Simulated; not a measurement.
By hand: formation energy of GaP (wurtzite, P6₃mc) from the elements

Consider the formation energy of GaP (wurtzite, P6₃mc) from the elements. Reaction: P (black phosphorus) + Ga (Cmce) → GaP (wurtzite). The sign is products less reactants. The value is per atom of the solid.

GaP (wurtzite, P6₃mc), 4 atoms in the cell, strained: lattice held at the given values; this is a cell whose start was taken from, or built on, an entry of a structure database, and that this text hasn't matched to a measured one. Conventional cell: a = b = 3.8417 Å, c = 6.3329 Å, α = β = 90.00°, γ = 120.00°.

Method: PAW, neutral cells at 0 K with nuclei at rest, on structures from PBE+D3(BJ). The program runs with its PAW set soft_1. Other levels take these structures. The lattices are those relaxed with PBE+D3(BJ) or held as stated, so at other levels the solids can be strained, which adds to the spread. A dispersion term (D3(BJ), or D4 for r2SCAN) was computed beside these levels and is taken off wherever the name lacks it. Space groups of crystals are read within 0.01 Å.

Total energies of the cells in eV, at zero smearing width. They compare only within one column; the weights balance every element.

```tsv
cell	atoms	weight	PBE	RPBE
GaP (wurtzite)	4	+2	-9079.07213	-9096.71630
P (black phosphorus)	4	−1	-3022.56188	-3035.40949
Ga (Cmce)	4	−1	-15132.07614	-15154.33791
```

PBE: 2 × (-9079.07213) − (-3022.56188) − (-15132.07614) = -3.506 eV; dividing by 8 atoms gives -0.44 eV/atom.

RPBE: 2 × (-9096.71630) − (-3035.40949) − (-15154.33791) = -3.685 eV; dividing by 8 atoms gives -0.46 eV/atom.

What follows from the PBE value: A formula unit of GaP has 2 atoms, so it forms with -0.4383 × 2 = -0.877 eV, or -84.6 kJ/mol at 96.485 kJ/mol per eV.
